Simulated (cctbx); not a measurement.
**Interatomic vectors of InSnIr2**

Space group Pmm2 (no. 25), a = 4.5690 Å, b = 5.3230 Å, c = 9.5230 Å, α = 90.00°, β = 90.00°, γ = 90.00°, content Ir6 Sn3 In3.

Simulated single-crystal data (cctbx): Ga Kα, λ = 1.3414 Å, to d = 0.83 Å, 80 % of the full sphere, strongest reflection 5000 counts, noise from counting, a 6 % proportional error and a noise floor of 2 counts (s.d.); no absorption.

Patterson synthesis, origin scaled to 1000:

```text
Patterson group P m m m
      u       v       w   height  length (A)
  0.000   0.000   0.000   1000.0     0.00
  0.000   0.500   0.500    979.4     5.45
  0.000   0.000   0.500    746.1     4.76
  0.000   0.250   0.250    745.9     2.72
  0.000   0.500   0.000    741.0     2.66
  0.500   0.500   0.334    300.3     4.73
  0.500   0.000   0.166    300.1     2.78
  0.500   0.249   0.417    292.3     4.77
  0.500   0.250   0.084    292.2     2.76
  0.500   0.000   0.333    189.7     3.91
  0.500   0.500   0.167    188.7     3.85
  0.000   0.000   0.320     74.3     3.04
  0.000   0.500   0.179     73.8     3.16
  0.148   0.000   0.106      6.7     1.22
```

**Question.** Which atom pairs make the peaks, and where is the heaviest atom?

A peak at u stands for all pairs with xi − xj = u, with weight Σ ZiZj against Σ Z² = 50277 at the origin. Peak heights follow these weights only roughly, since form factors, motion and series ripples differ, all vectors within 0.55 Å of a peak are counted as merged into it though the farther ones add only part of their weight, and F(000) is left out, which lowers the whole map:

| u | v | w | shortest length (Å) | height | 1000 ΣZiZj/ΣZ² | pairs in the cell |
| --- | --- | --- | --- | --- | --- | --- |
| 0.000 | 0.500 | 0.500 | 5.45 | 979 | 1000 | 6 × Ir–Ir, 2 × Sn–Sn, 2 × Sn–In, 2 × In–In |
| 0.000 | 0.000 | 0.500 | 4.76 | 746 | 778 | 4 × Ir–Ir, 4 × Ir–Sn |
| 0.000 | 0.250 | 0.250 | 2.73 | 746 | 778 | 4 × Ir–Ir, 4 × Ir–Sn |
| 0.000 | 0.500 | 0.000 | 2.66 | 741 | 778 | 4 × Ir–Ir, 4 × Ir–Sn |
| 0.500 | 0.500 | 0.334 | 4.73 | 300 | 302 | 3 × Ir–In, 1 × Ir–Sn |
| 0.500 | 0.000 | 0.166 | 2.78 | 300 | 302 | 3 × Ir–In, 1 × Ir–Sn |
| 0.500 | 0.249 | 0.417 | 4.77 | 292 | 302 | 3 × Ir–In, 1 × Ir–Sn |
| 0.500 | 0.250 | 0.084 | 2.76 | 292 | 302 | 3 × Ir–In, 1 × Ir–Sn |
| 0.500 | 0.000 | 0.333 | 3.91 | 190 | 196 | 3 × Sn–In, 1 × Sn–Sn |
| 0.500 | 0.500 | 0.167 | 3.85 | 189 | 196 | 3 × Sn–In, 1 × Sn–Sn |

The table stops at ten peaks or at a height of 45, below which ripples compete. In the model behind the data Ir, the heaviest element, has 4 independent sites: (0, 0.7442, 0.7441), (0, 0.2547, 0.2466), (0, 0, 0.0048) and (0, 1/2, 0.5037), up to an allowed shift of origin; the Ir–Ir vectors are differences of these positions and their symmetry mates. The whole model:

| atom | mult. | x | y | z | Ueq (Å²) |
| --- | --- | --- | --- | --- | --- |
| Ir1 | 2 | 0 | 0.7442 | 0.7441 | 0.0171 |
| Ir2 | 2 | 0 | 0.2547 | 0.2466 | 0.0165 |
| Ir3 | 1 | 0 | 0 | 0.0048 | 0.0147 |
| Ir4 | 1 | 0 | 1/2 | 0.5037 | 0.0150 |
| Sn1 | 1 | 0 | 0 | 0.4972 | 0.0170 |
| Sn2 | 1 | 0 | 1/2 | 0.9962 | 0.0192 |
| Sn3 | 1 | 1/2 | 1/2 | 0.6649 | 0.0152 |
| In1 | 1 | 1/2 | 0 | 0.1660 | 0.0159 |
| In2 | 1 | 1/2 | 0 | 0.8353 | 0.0179 |
| In3 | 1 | 1/2 | 1/2 | 0.3343 | 0.0186 |

This is a model crystal, built by substitution and not relaxed, with assumed displacement parameters.

Cost of the run (cctbx, Patterson map, InSnIr2): 0.27 s of wall time on 1 thread of AMD EPYC 7R13 (Zen 3), shared host.

[Logs are printed without paths, hosts, clocks, repeated set-up lines and the standing remarks that a program may print on its own settings, such as how far it seeks lower states.]
